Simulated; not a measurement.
Worked example: self-consistent single point of BeO (P6_3mc, 4 atoms in the cell) in the unnamed code.

Method: PBE, PAW files (plane waves; the unnamed code).

```
BeO
1.0
    2.72095     0.00000     0.00000
   -1.36048     2.35642     0.00000
    0.00000     0.00000     4.41934
Be O
2 2
Direct
  0.33333   0.66667   0.00016
  0.66667   0.33333   0.50016
  0.33333   0.66667   0.37734
  0.66667   0.33333   0.87734
```

Reference input (self-consistent single point, DFT, PBE, plane waves, PAW files): basis.ecutwfc = 420 eV; kpoints.mp_grid.grid = 7 7 4; hamiltonian.xc = pbe; hamiltonian.pseudopotentials = {kind: paw} (the program's default PAW files); scf.occupations.method = fixed. This run's input differs from it in these lines:

Input for the unnamed code:
```diff
@@ -12,3 +12,3 @@
 basis:
-  ecutwfc: 420.0
+  ecutwfc: 840.0
 kpoints:
```

Output, abridged:

```
SCF iter   1: F=—  HF=-1327.394855 eV  |F-HF|=—  |Δ(HF+E_count)|=         —  Δρ=1.23e-1  dr2=3.87e0  ethr=3.10e-3  ⟨swp⟩=5.5  Hψ=1624  notcnv=0  defer=48
all-band conjugate gradients solve this SCF's bands
preconditioner: auto → none
SCF iter   2: F=—  HF=-1326.521409 eV  |F-HF|=—  |Δ(HF+E_count)|=   8.73e-1  Δρ=6.38e-2  dr2=5.26e-1  ethr=3.10e-3  ⟨swp⟩=2.3  Hψ=777  notcnv=0  defer=19
SCF iter   3: F=—  HF=-1326.408236 eV  |F-HF|=—  |Δ(HF+E_count)|=   1.13e-1  Δρ=1.96e-2  dr2=6.82e-2  ethr=3.10e-3  ⟨swp⟩=2.2  Hψ=518  notcnv=0  defer=48
SCF iter   4: F=—  HF=-1326.423501 eV  |F-HF|=—  |Δ(HF+E_count)|=   1.53e-2  Δρ=2.30e-3  dr2=1.12e-3  ethr=4.26e-4  ⟨swp⟩=2.1  Hψ=358  notcnv=0  defer=47
SCF iter   5: F=—  HF=-1326.424237 eV  |F-HF|=—  |Δ(HF+E_count)|=   7.37e-4  Δρ=2.99e-4  dr2=1.01e-5  ethr=6.99e-6  ⟨swp⟩=2.4  Hψ=499  notcnv=0  defer=48
SCF iter   6: F=—  HF=-1326.424246 eV  |F-HF|=—  |Δ(HF+E_count)|=   8.34e-6  Δρ=1.46e-5  dr2=1.57e-8  ethr=6.25e-10  ⟨swp⟩=5.3  Hψ=1771  notcnv=0
SCF iter   7: F=-1326.424246 eV  HF=-1326.424246 eV  |F-HF|=4.49e-10  |Δ(HF+E_count)|=   2.22e-8  Δρ=1.54e-6  dr2=1.32e-10  ethr=9.82e-11  ⟨swp⟩=1.2  Hψ=938  notcnv=0
SCF 1 converged in 7 iterations: F = -1326.424246 eV  dr2 = 1.32e-10
Free energy (F): -1326.424246 eV
Internal energy: -1326.424246 eV  (E = F + TS)
E sigma→0 (E₀):  -1326.424246 eV
Fermi energy:    5.592716 eV
--- Forces (eV/Å), atoms counted from 1 ---
  atom   1  Be     0.00000000    -0.00000000    -0.02532367
  atom   2  Be    -0.00000000     0.00000000    -0.02532367
  atom   3  O     -0.00000000     0.00000000     0.02532182
  atom   4  O      0.00000000    -0.00000000     0.02532182
--- Stress (GPa, compression-positive) ---
       -2.188070       0.000000      -0.000000
        0.000000      -2.188070       0.000000
       -0.000000       0.000000      -2.038800
  P = ⅓ Tr σ = -2.1383 GPa (-21.383 kbar)
  The stress holds the Pulay correction. Without it, at fixed plane waves, as pw.x and ABINIT print it: P = -2.1564 GPa
```

The run converged in 7 iterations. Against the reference run the free energy drops by 1.9 meV/atom, the pressure hardly changes (-2.11 to -2.14 GPa), the largest force stays at 0.025 eV/Å and the gap on the mesh moves little (7.362 to 7.361 eV).

The starting cell comes from a database of computed structures (which also holds hypothetical and non-ambient phases and stackings), without a prior relaxation at this level. Its lattice was rescaled by a random factor within 2.5 % of one. The unnamed code's pressure includes its estimate of the finite-basis (Pulay) stress.
